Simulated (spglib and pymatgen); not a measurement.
```
MnN
1.0
    0.00000     2.11547     2.11547
    2.11547     0.00000     2.11547
    2.11547     2.11547     0.00000
Mn N
1 1
Direct
  0.00000   0.00000   0.00000
  0.75000   0.75000   0.75000
```

### Question
Compute the reciprocal basis b1, b2, b3 (a_i·b_j = 2π δ_ij).

### Answer
rows in 1/Å:
```
-1.4851   1.4851   1.4851
 1.4851  -1.4851   1.4851
 1.4851   1.4851  -1.4851
```

Zone volume 13.10 Å⁻³.

### Question
How many irreducible k-points remain of a Γ-centred 9×9×9 mesh, with time reversal?

### Answer
35 of 729.

### Question
Which high-symmetry points and path would a band plot use?

### Answer
One answer among several that fit: the path of Hinuma et al. (seekpath, lattice type cF2): Γ–X, X–U, K–Γ, Γ–L, L–W, W–X.

```tsv
point	k1	k2	k3
Γ	0.0000	0.0000	0.0000
X	0.5000	0.0000	0.5000
U	0.6250	0.2500	0.6250
K	0.3750	0.3750	0.7500
L	0.5000	0.5000	0.5000
W	0.5000	0.2500	0.7500
```

The structure is the DFT-relaxed one (GGA, GGA+U or r2SCAN) of Materials Project entry mp-1009130. Analysis: spglib and pymatgen, 0.01 Å.
